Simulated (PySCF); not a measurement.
Ga(H)2(F)(HOMe) (CH6FGaO), SMILES CO.[F][GaH2] (of its parts, which are bonded in the computed structure), neutral, multiplicity 1.

Geometry: TPSSh-D3(BJ)/def2-SVP. The structure was generated by enumeration; whether it is a known compound was not checked.

Two levels are set side by side: TDA-PBE/def2-SVPD (PySCF) and TDA-PBE0/def2-SVPD (PySCF). Vertical, same geometry. The lowest singlet is HOMO→LUMO 100 % with PBE and HOMO→LUMO 95 % with the other functional; states are paired by order. Differences are taken from unrounded values.

```json
[
 {"quantity": "lowest singlet excitation (eV)", "TDA-PBE0": "6.55", "TDA-PBE": "5.57", "TDA-PBE minus TDA-PBE0": "-0.98"},
 {"quantity": "lowest triplet excitation (TDA) (eV)", "TDA-PBE0": "6.19", "TDA-PBE": "5.42", "TDA-PBE minus TDA-PBE0": "-0.78"},
 {"quantity": "first bright state (f over 0.05) (eV)", "TDA-PBE0": "7.86", "TDA-PBE": "7.58", "TDA-PBE minus TDA-PBE0": "-0.29"},
 {"quantity": "its oscillator strength", "TDA-PBE0": "0.09", "TDA-PBE": "0.09", "TDA-PBE minus TDA-PBE0": "0.00"}
]
```

A lower first singlet is the usual sign of a functional without exact exchange. Differences between two approximate levels are no errors against the true value.

Rough cost on one machine, each run with all the roots and properties that it gave: TDA-PBE0 against TDA-PBE about 2 times.
